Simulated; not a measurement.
**A worked fit of the energy against the mesh, with one run withheld: CdS (P3m1, 4 atoms in the cell)**

```xyz
4
Lattice="2.0762 -3.5961 0.0000 2.0762 3.5961 0.0000 0.0000 0.0000 6.7402" Properties=species:S:1:pos:R:3 pbc="T T T"
Cd     2.0762    -1.1987     3.4201
Cd     2.0762     1.1987     0.0000
S      2.0762    -1.1987     5.9111
S      2.0762     1.1987     2.5410
```

Method: PBEsol, PAW files made with PBE (plane waves).

Base settings: basis.ecutwfc = 420 eV; kpoints.mp_grid.grid = 7 7 4; hamiltonian.xc = pbesol; hamiltonian.pseudopotentials = {kind: paw} (the program's default PAW files); scf.occupations.method = fermi_dirac; scf.occupations.width = 0.02 eV.

The last step of the ladder, which sets the zero, is kpoints.mp_grid.grid = 20 20 11.

The starting cell has typed, rounded lattice constants, without a prior relaxation at this level. Its lattice was rescaled by up to half a per cent. One atom was moved a little off its site on purpose.

The meshes are centred on Γ.

In a gapped crystal the sum over the mesh converges exponentially with the size of the supercell that the mesh stands for: ln(ΔF) = a + b·N.

```
kpoints.mp_grid.grid  divisions along the first axis  F less the last step's (meV/atom)  ln of it
--------------------  ------------------------------  ---------------------------------  --------
2 2 2                                              2                             234.74     5.458
3 3 2                                              3                              41.68     3.730
4 4 2                                              4                                  ?         ?
4 4 3                                              4                               9.11     2.209
5 5 3                                              5                               2.68     0.986
```

### Question
Fit the line to the 4 rows given and predict the withheld one.

### Answer
Means: x̄ = 3.5000, ȳ = 3.0958. Σ(x − x̄)(y − ȳ) = -7.469 and Σ(x − x̄)² = 5.000, so b = -1.494 and a = ȳ − b·x̄ = 8.3248; each further division cuts the miss by a factor of 4.5. The largest residual of the fitted rows is 0.14. At x = 4 the line gives 2.349, that is 10.5 meV/atom. The run gave 9.43 meV/atom, a miss of 1.07 meV/atom (11 %). The table is a window of a longer ladder. The rows were chosen because the form fits them, the withheld one included, so this shows the method and is no test of the form.

Left out of this page: 11 runs of the series outside the window shown, repeating another row's setting, or not comparable.

Keys are those of the program.
